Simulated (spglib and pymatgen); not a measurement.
# Cs₂LiPrCl₆: a form to analyse

This cell was written in a non-standard basis with a shifted origin.

```
Cs2LiPrCl6
1.0
   10.81761     0.00000     0.00000
    5.40880     5.40880     0.00000
   -5.40880     0.00000     5.40880
Cl Cs Li Pr
6 2 1 1
Direct
  0.55580   0.88766   0.28427
  0.55580   0.39792   0.79453
  0.04554   0.39792   0.28427
  0.04554   0.39792   0.77401
  0.04554   0.90818   0.28427
  0.55580   0.39792   0.28427
  0.55067   0.89792   0.78427
  0.05067   0.89792   0.78427
  0.80067   0.39792   0.28427
  0.30067   0.39792   0.28427
```

**Question.** What is the symmetry of this crystal? Give space group, standard cell and sites.

**Answer.** Cubic, point group m-3m, Pearson symbol cF40; the primitive cell holds 10 atoms. Sites, in one of the equivalent choices of origin:

Space group Fm-3m (No. 225); a = b = c = 10.8176 Å, α = β = γ = 90.00°

| atom | site | symmetry | x | y | z |
|---|---|---|---|---|---|
| Cs | 8c | -43m | 0.2500 | 0.2500 | 0.2500 |
| Li | 4b | m-3m | 0.5000 | 0.5000 | 0.5000 |
| Pr | 4a | m-3m | 0.0000 | 0.0000 | 0.0000 |
| Cl | 24e | 4m.m | 0.0000 | 0.0000 | 0.2551 |

The structure is the DFT-relaxed one (GGA, GGA+U or r2SCAN) of Materials Project entry mp-1111836. Worked out with spglib and pymatgen to 0.01 Å.
